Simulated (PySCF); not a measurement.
Gas-phase reaction: 2 GaH₃ + 4 NH₂ = 2 GaH₃.NH₃ + N₂H₂

Energies from PySCF (xtb for GFN2), thermal terms from the rigid-rotor harmonic-oscillator model, ideal gas at 1 bar. † marks an energy on the PBE0/def2-TZVP geometry and frequencies; other levels use their own. CCSD(T) freezes the core. 6-31G* has spherical d functions here. Open shells (unrestricted): NH₂ (multiplicity 2); the rest are closed-shell singlets. GFN2 has no spin-polarisation term. B3LYP is the form with VWN-RPA correlation. Ga: all electrons, no relativistic terms. Adducts (GaH₃.NH₃) have no counterpoise correction, and HF, PBE, BLYP, B3LYP and PBE0 lack dispersion. GaH₃, GaH₃.NH₃: computed as isolated molecules; such fragments, hydroxides, amides, oligomers or adducts are transient or little studied in the gas. CCSD(T) isn't extrapolated to the basis-set limit; its ΔH°(298 K) is -819.4 kJ in def2-SVP and -796.7 kJ in def2-TZVPP. The harmonic model lacks anharmonicity and excited electronic states, which grow with temperature; levels with a mode under 35 cm⁻¹ are left out. Soft modes under 120 cm⁻¹ make the harmonic entropy rough for GaH₃.NH₃.

ΔH° and ΔS° at 298 K: B3LYP/6-31G* -788 kJ, -430 J/K; B3LYP/def2-TZVP† -746 kJ, -430 J/K; CCSD(T)/def2-TZVPP† -797 kJ, -430 J/K; GFN2-xTB -1172 kJ, -426 J/K.

Problem. With the heat capacities included, give log10 K (1 bar) at 800, 1000, 1200, 1800, 2500 K from B3LYP/6-31G*, B3LYP/def2-TZVP†, CCSD(T)/def2-TZVPP†, GFN2-xTB.

Solution. 
| T (K) | B3LYP/6-31G* | B3LYP/def2-TZVP† | CCSD(T)/def2-TZVPP† | GFN2-xTB |
|---|---|---|---|---|
| 800 | 28.8 | 26.1 | 29.4 | 54.1 |
| 1000 | 18.6 | 16.4 | 19.0 | 38.9 |
| 1200 | 11.8 | 10.0 | 12.2 | 28.8 |
| 1800 | 0.7 | -0.5 | 1.0 | 12.1 |
| 2500 | -5.2 | -6.1 | -5.1 | 3.0 |
